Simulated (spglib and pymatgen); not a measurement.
Simulated powder pattern, Cu Kα, λ = 1.54184 Å (kinematic, ideal powder, no thermal factors, no anomalous dispersion; the 14 strongest lines at most, above 1 %, up to 2θ = 90°):

| 2θ (°) | I/Imax (%) |
|---|---|
| 14.60 | 33 |
| 28.39 | 20 |
| 32.38 | 47 |
| 35.40 | 66 |
| 36.39 | 100 |
| 44.81 | 31 |
| 46.68 | 15 |
| 48.04 | 29 |
| 56.55 | 17 |
| 59.04 | 34 |
| 61.06 | 25 |
| 66.69 | 12 |
| 67.78 | 15 |
| 77.30 | 12 |

Problem. Which structure gives this pattern?
A. ScCuO2, R-3m, hexagonal axes (No. 166), a = b = 3.2232 Å, c = 17.0687 Å, α = β = 90.00°, γ = 120.00°
B. Ca2CuO3, Immm (No. 71), a = 3.2550 Å, b = 3.7881 Å, c = 12.1354 Å, α = β = γ = 90.00°
C. CaCu2O3, Pmmn, origin choice 1 (No. 59), a = 4.1363 Å, b = 10.0891 Å, c = 3.6513 Å, α = β = γ = 90.00°
D. CaCu3O4, Pm-3n (No. 223), a = b = c = 5.5418 Å, α = β = γ = 90.00°

Solution. B, Ca2CuO3, Immm (No. 71), a = 3.2550 Å, b = 3.7881 Å, c = 12.1354 Å, α = β = γ = 90.00°

Other candidates: ScCuO2, DFT-relaxed, Materials Project mp-4636; CaCu2O3, DFT-relaxed, Materials Project mp-7466; CaCu3O4, DFT-relaxed, Materials Project mp-1147653.

The structure is the DFT-relaxed one (GGA, GGA+U or r2SCAN) of Materials Project entry mp-5869. Worked out with spglib and pymatgen to 0.01 Å.
